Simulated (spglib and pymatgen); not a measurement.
# HfZr in P-6m2

Space group P-6m2 (No. 187); a = 3.2188 Å, b = 3.2188 Å, c = 5.1001 Å, α = 90.00°, β = 90.00°, γ = 120.00°

```tsv
atom	site	symmetry	x	y	z
Zr	1e	-6m2	0.6667	0.3333	0.0000
Hf	1b	-6m2	0.0000	0.0000	0.5000
```

Q: Decompose the zone-centre vibrations into irreducible representations and say which are IR or Raman active.

A: Point group -6m2, 2 atoms in the primitive cell, 6 modes. Γ = 2E' + 2A2''. Acoustic: E' + A2''. IR active: E' + A2''. Raman active: E'. Silent: none. (Labels as in phonopy's character tables, standard setting.)

Coordinates from mp-983459 of the Materials Project (computed, not measured). By spglib and pymatgen, symprec 0.01 Å.
